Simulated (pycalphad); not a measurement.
Computed with pycalphad from the COST 507 light-alloy database (1999), at 1 atm. The database dates from 1999; later assessments differ in places, in temperatures and in the compounds included. Phase fractions are per mole of atoms.

Q: Give the equilibrium state of Cr-61.95Mn (at.%) at 1125 K.

A: 
```
T = 1125.00 K, P = 101325 Pa, N = 1 mol of atoms
G = -57783 J/mol, H = 17216 J/mol, S = 66.67 J/(mol K)  (SER reference)
chemical potentials (J/mol): Cr -50414, Mn -62309
phase             fraction      x(Cr)      x(Mn)
CR3MN5              0.9684     0.3750     0.6250
BCC_A2              0.0316     0.5493     0.4507
```

Q: Give the equilibrium state of Cr-61.95Mn (at.%) at 1650 K.

A: bcc, fraction 0.897, with 60.4 Mn at.%; liquid, fraction 0.103, with 75.1 Mn at.%.

Database names, with the compositions (at.%) that they take in these runs: CR3MN5: Mn 62 Cr 38. BCC_A2 is bcc.
